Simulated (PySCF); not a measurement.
```xyz
9

B      2.7149     0.3240     0.0170
B      1.2139     0.0302     0.0952
B     -0.3251    -0.3311     0.0822
C     -1.4695     0.0530     1.0810
H      3.8633     0.5508    -0.0397
H     -0.6294    -1.0133    -0.8644
H     -2.2626     0.5773     0.5392
H     -1.9375    -0.8583     1.4651
H     -1.1680     0.6674     1.9274
```

Charge 0, multiplicity 1.

**Question.** Give the Mulliken and meta-Löwdin atomic charges from PySCF with TPSSh-D3(BJ)/def2-TZVP // CAM-B3LYP-D3(BJ)/def2-TZVP.

**Answer.** 
```json
[
 {"atom": "B1", "Mulliken (e)": "0.13", "meta-Löwdin (e)": "0.06"},
 {"atom": "B2", "Mulliken (e)": "-0.24", "meta-Löwdin (e)": "-0.05"},
 {"atom": "B3", "Mulliken (e)": "0.01", "meta-Löwdin (e)": "-0.05"},
 {"atom": "C4", "Mulliken (e)": "-0.41", "meta-Löwdin (e)": "-0.41"},
 {"atom": "H5", "Mulliken (e)": "0.12", "meta-Löwdin (e)": "0.06"},
 {"atom": "H6", "Mulliken (e)": "0.02", "meta-Löwdin (e)": "0.03"},
 {"atom": "H7", "Mulliken (e)": "0.13", "meta-Löwdin (e)": "0.13"},
 {"atom": "H8", "Mulliken (e)": "0.13", "meta-Löwdin (e)": "0.13"},
 {"atom": "H9", "Mulliken (e)": "0.12", "meta-Löwdin (e)": "0.11"}
]
```
